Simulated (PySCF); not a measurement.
Gas-phase reaction: 2 C₂H₆ + 2 C₃H₄ (allene) ⇌ 5 C₂H₄

Energies from PySCF (xtb for GFN2), thermal terms from the rigid-rotor harmonic-oscillator model, ideal gas at 1 bar. 'Table' is the NASA 1993 thermochemical table (part measured, part estimated). † marks an energy on the PBE0/def2-TZVP geometry and frequencies; other levels use their own. All species are closed-shell singlets.

Levels: a) M06-2X/def2-TZVP†; b) PBE0/def2-SVP†; c) BLYP/def2-TZVP†; d) GFN2-xTB.

Task: Order the levels by the distance of their ΔH°(298 K) from the table for this reaction, closest first.

Result: c (+5 kJ), a (+30 kJ), b (+62 kJ), d (+114 kJ)

The table gives 48 kJ. The order holds for this reaction alone, and for the 1993 entries, some of which have been revised since.
